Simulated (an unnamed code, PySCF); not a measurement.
Gas-phase reaction in SMILES: O[Si](O)(O)Br → O[Si](O)Br + [OH] (HO) (the O-Si bond at the site shown breaks; other sites are not compared here)
Structures are relaxed separately at B3LYP-D3(BJ)/def2-TZVP in the unnamed code, one conformer each, not searched for the lowest. Frequencies are from the unnamed code or PySCF.

Property: bond dissociation energy (0 K, with B3LYP-D3(BJ) harmonic zero-point energies), in kcal/mol. Cores are frozen in the correlated levels unless marked. Open shells are spin-unrestricted. No spin-orbit coupling. Frozen are the shells of the preceding noble gas and the d and f shells that filled before the atom's block. No relativistic terms. Basis-set limits of correlation are two-point, X^-3; Hartree-Fock from the larger set. The bracket is a focal-point correction in the basis named.

```csv
level,program,bond dissociation energy (kcal/mol)
HF/6-31G*,unnamed code,97.8
PBE0-D4/def2-TZVP,unnamed code + dftd4,128.0
BHLYP/def2-TZVPD,unnamed code,124.0
HSE06-D4/def2-TZVPD,unnamed code + dftd4,127.1
CAM-B3LYP-D3(BJ)/def2-TZVPD,unnamed code + dftd3,129.6
CCSD(T)/def2-SVP,unnamed code,124.4
"RI-MP2/CBS(def2-TZVPP,def2-QZVPP)+[CCSD(T)-MP2]/def2-TZVPP",unnamed code,135.0
```
